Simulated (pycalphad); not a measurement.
CALPHAD calculation (pycalphad, COST 507 light-alloy database (1999)), 1 atm. These are 1990s assessments: newer ones move some temperatures and phases. Phase fractions are per mole of atoms. Diffusion is slow at the low end, where real alloys seldom reach equilibrium.

Problem. Give the equilibrium state of Ti-0.84Mo (at.%) at 577 °C.

Solution. 
```
T = 850.00 K, P = 101325 Pa, N = 1 mol of atoms
G = -35442 J/mol, H = 16058 J/mol, S = 60.59 J/(mol K)  (SER reference)
chemical potentials (J/mol): Ti -35381, Mo -42650
phase             fraction      x(Ti)      x(Mo)
HCP_A3              0.9782     0.9959     0.0041
BCC_A2              0.0218     0.7986     0.2014
```

BCC_A2 is bcc; HCP_A3 is hcp.
